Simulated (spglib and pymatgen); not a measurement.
AlCuGeSe4: tetragonal, a = 5.5849 Å, b = 5.5849 Å, c = 10.7639 Å, α = 90.00°, β = 90.00°, γ = 90.00°.

Problem. Compute d for (230) and (-1 2 -1) and their interplanar angle.

Solution. d(230) = 1.549 Å, d(-1 2 -1) = 2.433 Å, angle between normals 61.1°; both lie in the zone [-3 2 7].

Problem. Give the spacings of the planes (-1 2 2) and (-1 3 3) and the angle between them.

Solution. d(-1 2 2) = 2.266 Å, d(-1 3 3) = 1.585 Å, angle between normals 7.5°; both lie in the zone [0 1 -1].

Problem. Compute d for (111) and (110) and their interplanar angle.

Solution. d(111) = 3.707 Å, d(110) = 3.949 Å, angle between normals 20.1°; both lie in the zone [-1 1 0].

Coordinates from mp-1228980 of the Materials Project (computed, not measured). Analysis: spglib and pymatgen, 0.01 Å.
